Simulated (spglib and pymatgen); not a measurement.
Space group Pnma (No. 62); a = 7.2602 Å, b = 4.3227 Å, c = 7.7891 Å, α = 90.00°, β = 90.00°, γ = 90.00°

```csv
atom,site,symmetry,x,y,z
Li,4c,.m.,0.1520,0.2500,0.0695
Eu,4c,.m.,0.0108,0.2500,0.7009
P,4c,.m.,0.2753,0.2500,0.4031
```

The cell is strained by +3 % along [111]; perpendicular directions and fractional coordinates are kept.

Task: Which space group has the crystal after this change?

Result: Triclinic, point group -1 (order 2, from 8), Pearson symbol aP12. Sites in one of the equivalent settings:

Space group P-1 (No. 2); a = 4.341 Å, b = 7.348 Å, c = 7.897 Å, α = 88.54°, β = 89.13°, γ = 89.18°

| atom | site | symmetry | x | y | z |
|---|---|---|---|---|---|
| Li | 2i | 1 | 0.2500 | 0.6520 | 0.4305 |
| Li | 2i | 1 | 0.2500 | 0.1520 | 0.0695 |
| Eu | 2i | 1 | 0.7500 | 0.4892 | 0.2009 |
| Eu | 2i | 1 | 0.2500 | 0.0108 | 0.7009 |
| P | 2i | 1 | 0.2500 | 0.7753 | 0.0969 |
| P | 2i | 1 | 0.2500 | 0.2753 | 0.4031 |

Structure: Materials Project mp-1211143, relaxed with DFT. Worked out with spglib and pymatgen to 0.01 Å.
